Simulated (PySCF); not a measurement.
Gas-phase reaction: 3 AlCl2NH2 = 2 AlCl3.NH3 + Al + N

Computed with PySCF and rigid-rotor harmonic-oscillator thermochemistry at 1 bar. † marks an energy on the PBE0/def2-TZVP geometry and frequencies; other levels use their own. CCSD(T) freezes the core. 6-31G* has spherical d functions here. Open shells (unrestricted): Al (multiplicity 2, electronic degeneracy 6), N (multiplicity 4); the rest are closed-shell singlets. Spin-orbit splitting is ignored; it lowers the true energy and changes the entropy of Al. B3LYP is the form with VWN-RPA correlation. Adducts (AlCl3.NH3) have no counterpoise correction, and HF, PBE, BLYP, B3LYP and PBE0 lack dispersion. AlCl2NH2: computed as isolated molecules; such fragments, hydroxides, amides, oligomers or adducts are transient or little studied in the gas. CCSD(T) isn't extrapolated to the basis-set limit. The harmonic model lacks anharmonicity and excited electronic states, which grow with temperature; levels with a mode under 35 cm⁻¹ are left out. Soft modes under 120 cm⁻¹ make the harmonic entropy rough for AlCl3.NH3.

```tsv
level	ΔE electronic, kJ	ΔH°(298 K), kJ	ΔS°(298 K), J/K	ΔG°(2500 K), kJ
B3LYP/6-31G*	621	631	100	373
B3LYP/def2-TZVP†	706	715	94	470
CCSD(T)/def2-SVP†	573	581	94	337
PBE/def2-SVP	685	693	86	464
ωB97M-V/def2-TZVP†	696	705	94	461
```
ΔH° is lowest at CCSD(T)/def2-SVP† and highest at B3LYP/def2-TZVP†. No reference value is set beside these.
